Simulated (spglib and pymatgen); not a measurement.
```cif
data_Nd6Pr2
_chemical_formula_sum 'Pr2 Nd6'
_space_group_name_H-M_alt 'I4/mmm'
_space_group_IT_number 139
_space_group_name_Hall '-I 4 2'
_cell_length_a 5.24011
_cell_length_b 5.24011
_cell_length_c 10.41787
_cell_angle_alpha 90.000
_cell_angle_beta 90.000
_cell_angle_gamma 90.000
loop_
_atom_site_label
_atom_site_type_symbol
_atom_site_symmetry_multiplicity
_atom_site_Wyckoff_symbol
_atom_site_fract_x
_atom_site_fract_y
_atom_site_fract_z
_atom_site_occupancy
Pr1 Pr 2 a 0.00000 0.00000 0.00000 1
Nd1 Nd 4 d 0.00000 0.50000 0.25000 1
Nd2 Nd 2 b 0.00000 0.00000 0.50000 1
```

Decompose the zone-centre vibrations into irreducible representations and say which are IR or Raman active.

Point group 4/mmm, 4 atoms in the primitive cell, 12 modes. Γ = B1g + Eg + 3A2u + 3Eu. Acoustic: A2u + Eu. IR active: 2A2u + 2Eu. Raman active: B1g + Eg. Silent: none. (Labels as in phonopy's character tables, standard setting.)

Structure: Materials Project mp-975887, relaxed with DFT. Worked out with spglib and pymatgen to 0.01 Å.
